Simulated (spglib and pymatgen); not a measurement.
**LiYSe2: one structure**

```cif
data_Li3Se6Y3
_chemical_formula_sum 'Li3 Y3 Se6'
_space_group_name_H-M_alt 'R-3m :H'
_space_group_IT_number 166
_space_group_name_Hall '-R 3 2"'
_cell_length_a 4.05932
_cell_length_b 4.05932
_cell_length_c 19.36173
_cell_angle_alpha 90.000
_cell_angle_beta 90.000
_cell_angle_gamma 120.000
loop_
_atom_site_label
_atom_site_type_symbol
_atom_site_symmetry_multiplicity
_atom_site_Wyckoff_symbol
_atom_site_fract_x
_atom_site_fract_y
_atom_site_fract_z
_atom_site_occupancy
Li1 Li 3 b 0.00000 0.00000 0.50000 1
Y1 Y 3 a 0.00000 0.00000 0.00000 1
Se1 Se 6 c 0.00000 0.00000 0.24891 1
```

**Question.** Treat the ions as point charges Li +1, Y +3, Se -2: what are the Madelung potentials and the lattice sum per formula unit?

**Answer.** Ewald energy -75.00 eV per LiYSe2 (-7237 kJ/mol). Potentials: Li (3b) -13.23 V, Y (3a) -22.14 V, Se (6c) 17.59 V (zero of potential: the cell average). This is the point-charge term alone, without repulsion, polarisation or covalency.

Structure: Materials Project mp-15794, relaxed with DFT. By spglib and pymatgen, symprec 0.01 Å.
